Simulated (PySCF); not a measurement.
Gas-phase reaction: 2 Mg + Cl₂ ⇌ 2 MgCl

Energies from PySCF, thermal terms from the rigid-rotor harmonic-oscillator model, ideal gas at 1 bar. 'Table' is the NASA 1993 thermochemical table (part measured, part estimated). After a fit of one offset per element over all species, the range-separated, M06-2X, PBE0/def2-QZVP and CCSD(T)/def2-TZVPP enthalpies, where run, lie to one side of the table for MgCl (-24 kJ/mol): a fault of the table's entry, another state or a shared error of the levels is possible; this was not checked at source. † marks an energy on the PBE0/def2-TZVP geometry and frequencies; other levels use their own. Open shells (unrestricted): MgCl (multiplicity 2); the rest are closed-shell singlets. The table's entry may be an old estimate for MgCl (not checked at source).

```csv
level,"ΔH°(298 K), kJ"
table,-381.2
M06-2X/def2-TZVP†,___
PBE/def2-SVP,-405.1
PBE/def2-TZVP†,___
PBE0/def2-QZVP†,___
ωB97M-V/def2-TZVP†,-356.6
```

Question: Complete the blanks.

Answer: 
- M06-2X/def2-TZVP†, ΔH°(298 K), kJ: -387.7
- PBE/def2-TZVP†, ΔH°(298 K), kJ: -374.1
- PBE0/def2-QZVP†, ΔH°(298 K), kJ: -404.5
